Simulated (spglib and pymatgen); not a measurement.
## CeGa₃Pt in I-4m2

Space group I-4m2 (No. 119); a = b = 4.226 Å, c = 10.765 Å, α = β = γ = 90.00°

```json
[
 {"atom": "Ce", "site": "2a", "symmetry": "-4m2", "x": "0.0000", "y": "0.0000", "z": "0.0000"},
 {"atom": "Ga", "site": "4e", "symmetry": "2mm.", "x": "0.0000", "y": "0.0000", "z": "0.3854"},
 {"atom": "Ga", "site": "2c", "symmetry": "-4m2", "x": "0.0000", "y": "0.5000", "z": "0.2500"},
 {"atom": "Pt", "site": "2d", "symmetry": "-4m2", "x": "0.5000", "y": "0.0000", "z": "0.2500"}
]
```

All Ga atoms are moved by 0.15 Å along [111], the rest is kept.

Which space group has the crystal after this change?

Triclinic, point group 1 (order 1, from 8), Pearson symbol aP5. Sites in one of the equivalent settings:

Space group P1 (No. 1); a = b = 4.226 Å, c = 6.156 Å, α = β = 110.07°, γ = 90.00°

```json
[
 {"atom": "Ce", "site": "1a", "symmetry": "1", "x": "0.0000", "y": "0.0000", "z": "0.0000"},
 {"atom": "Ga", "site": "1a", "symmetry": "1", "x": "0.6145", "y": "0.6145", "z": "0.2535"},
 {"atom": "Ga", "site": "1a", "symmetry": "1", "x": "0.3854", "y": "0.3854", "z": "0.7953"},
 {"atom": "Ga", "site": "1a", "symmetry": "1", "x": "0.2500", "y": "0.7500", "z": "0.5244"},
 {"atom": "Pt", "site": "1a", "symmetry": "1", "x": "0.7500", "y": "0.2500", "z": "0.5000"}
]
```

Structure: Materials Project mp-1226576, relaxed with DFT. (spglib and pymatgen; tolerance 0.01 Å.)
